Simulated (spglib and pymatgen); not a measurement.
## Y₃Si₃Rh in C2/m

```cif
data_Rh4Si12Y12
_chemical_formula_sum 'Y12 Si12 Rh4'
_space_group_name_H-M_alt 'C2/m'
_space_group_IT_number 12
_space_group_name_Hall '-C 2y'
_cell_length_a 10.58368
_cell_length_b 4.22514
_cell_length_c 13.56515
_cell_angle_alpha 90.000
_cell_angle_beta 110.888
_cell_angle_gamma 90.000
loop_
_atom_site_label
_atom_site_type_symbol
_atom_site_symmetry_multiplicity
_atom_site_Wyckoff_symbol
_atom_site_fract_x
_atom_site_fract_y
_atom_site_fract_z
_atom_site_occupancy
Y1 Y 4 i 0.39784 0.00000 0.07900 1
Y2 Y 4 i 0.02236 0.50000 0.37586 1
Y3 Y 4 i 0.24315 0.50000 0.22769 1
Si1 Si 4 i 0.04775 0.00000 0.23697 1
Si2 Si 4 i 0.13186 0.00000 0.54364 1
Si3 Si 4 i 0.11329 0.00000 0.07562 1
Rh1 Rh 4 i 0.24714 0.00000 0.41614 1
```

**Question.** How many optical modes are there at Γ, of which symmetry, and which show in IR and Raman spectra?

**Answer.** Point group 2/m, 14 atoms in the primitive cell, 42 modes. Γ = 14Ag + 7Bg + 7Au + 14Bu. Acoustic: Au + 2Bu. IR active: 6Au + 12Bu. Raman active: 14Ag + 7Bg. Silent: none. (Labels as in phonopy's character tables, standard setting.)

Coordinates from mp-16225 of the Materials Project (computed, not measured). By spglib and pymatgen, symprec 0.01 Å.
